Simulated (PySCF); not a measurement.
## From computed data to an observable: chemical shift, span and skew from a shielding tensor

C3H3BO3, SMILES C=C1OB(C1=O)O. Atoms are numbered in the order given.

```xyz
10

C     -0.6984     2.2477     0.0000
C     -0.3788     0.9585     0.0000
O     -1.2385    -0.1446     0.0000
B     -0.2170    -1.0850     0.0000
O     -0.3787    -2.4073     0.0000
C      0.8801     0.1271     0.0000
O      2.0476     0.3962     0.0000
H      0.1103     2.9800     0.0000
H     -1.7358     2.5872     0.0000
H      0.4503    -2.8964     0.0000
```

Coordinates come from a PBE0-D3(BJ)/def2-SVP optimisation. This is a generated structure with no PubChem entry under its InChIKey; it may be hypothetical. One conformer was computed; it need not be the lowest.

GIAO shieldings from PySCF with PBE/pcSseg-1, non-relativistic, no solvent. The symmetric part of the tensor of C6 has the principal values -107.0, -66.0, 63.9 ppm. The same nucleus in TMS has σ = 182.0 ppm at this level (PySCF, at its B3LYP-D3(BJ)/def2-TZVP geometry).

### Question
Work out the isotropic shielding, the ¹³C shift against TMS, the span and the skew.

### Answer

σ(iso) = (σ11 + σ22 + σ33)/3 = -36.4 ppm. δ = σ(ref) − σ(iso) = 182.0 − (-36.4) = 218.4 ppm.
Span Ω = σ33 − σ11 = 170.9 ppm. Skew κ = 3(σ(iso) − σ22)/Ω = 0.52. Tumbling in solution averages the tensor to δ; in a static solid the shielding alone would spread this spin-1/2 line over Ω.
